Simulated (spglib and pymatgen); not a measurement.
## Ag3Au in I4/mmm

```cif
data_Ag6Au2
_chemical_formula_sum 'Ag6 Au2'
_space_group_name_H-M_alt 'I4/mmm'
_space_group_IT_number 139
_space_group_name_Hall '-I 4 2'
_cell_length_a 4.11900
_cell_length_b 4.11900
_cell_length_c 8.19520
_cell_angle_alpha 90.000
_cell_angle_beta 90.000
_cell_angle_gamma 90.000
loop_
_atom_site_label
_atom_site_type_symbol
_atom_site_symmetry_multiplicity
_atom_site_Wyckoff_symbol
_atom_site_fract_x
_atom_site_fract_y
_atom_site_fract_z
_atom_site_occupancy
Ag1 Ag 4 d 0.00000 0.50000 0.25000 1
Ag2 Ag 2 b 0.00000 0.00000 0.50000 1
Au1 Au 2 a 0.00000 0.00000 0.00000 1
```

Describe the stacking of atomic layers parallel to (001) and the surface mesh of an ideal cut.

Surface mesh 4.119 Å × 4.119 Å, angle 90.0°, area 16.97 Å². The stacking repeats (up to a lateral shift) every 4.098 Å. Layers (atoms within 0.1 Å grouped), per mesh:

```tsv
layer	height (Å)	atoms	gap to next (Å)
1	0.00	Ag Au	2.05
2	2.05	Ag2	2.05
```

The structure is the DFT-relaxed one (GGA, GGA+U or r2SCAN) of Materials Project entry mp-1183214. Worked out with spglib and pymatgen to 0.01 Å.
